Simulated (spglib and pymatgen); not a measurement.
The cell below is in an arbitrary setting: basis, origin, orientation and order of atoms are not standard.

```yaml
crystal:
  lattice:
    - [3.20380, -5.57954, 0.00000]
    - [6.40759, 5.57954, 13.79400]
    - [-6.40759, 0.00000, 0.00000]
  atoms:
    - { symbol: Pd, position: [0.99193, 0.40720, 0.79759] }
    - { symbol: Pd, position: [0.99193, 0.90720, 0.54759] }
    - { symbol: Pd, position: [0.98993, 0.90520, 0.04459] }
    - { symbol: Pd, position: [0.49093, 0.40620, 0.29609] }
    - { symbol: Pd, position: [0.98993, 0.40520, 0.29459] }
    - { symbol: Pd, position: [0.49093, 0.90620, 0.54609] }
    - { symbol: Rb, position: [0.34083, 0.25610, 0.57094] }
    - { symbol: Rb, position: [0.34083, 0.75610, 0.82094] }
    - { symbol: Rb, position: [0.64103, 0.05630, 0.27124] }
    - { symbol: Rb, position: [0.64103, 0.55630, 0.02124] }
    - { symbol: Se, position: [0.03955, 0.78760, 0.20559] }
    - { symbol: Se, position: [0.94231, 0.02480, 0.89417] }
    - { symbol: Se, position: [0.27675, 0.52480, 0.31139] }
    - { symbol: Se, position: [0.27675, 0.02480, 0.55381] }
    - { symbol: Se, position: [0.70511, 0.78760, 0.53079] }
    - { symbol: Se, position: [0.03955, 0.28760, 0.94801] }
    - { symbol: Se, position: [0.70511, 0.28760, 0.28837] }
    - { symbol: Se, position: [0.94231, 0.52480, 0.63659] }
```

Q: Determine the space group and list the independent atoms.

A: Orthorhombic, point group mmm, Pearson symbol oF72; the primitive cell holds 18 atoms. Sites, in one of the equivalent choices of origin:

Space group Fddd, origin choice 1 (No. 70); a = 6.408 Å, b = 11.159 Å, c = 27.588 Å, α = β = γ = 90.00°

```tsv
atom	site	symmetry	x	y	z
Rb	16g	..2	0.0000	0.0000	0.4249
Pd	16g	..2	0.0000	0.0000	0.2495
Pd	8a	222	0.0000	0.0000	0.0000
Se	32h	1	0.2538	0.0836	0.1907
```

The structure is the DFT-relaxed one (GGA, GGA+U or r2SCAN) of Materials Project entry mp-14340. Analysis: spglib and pymatgen, 0.01 Å.
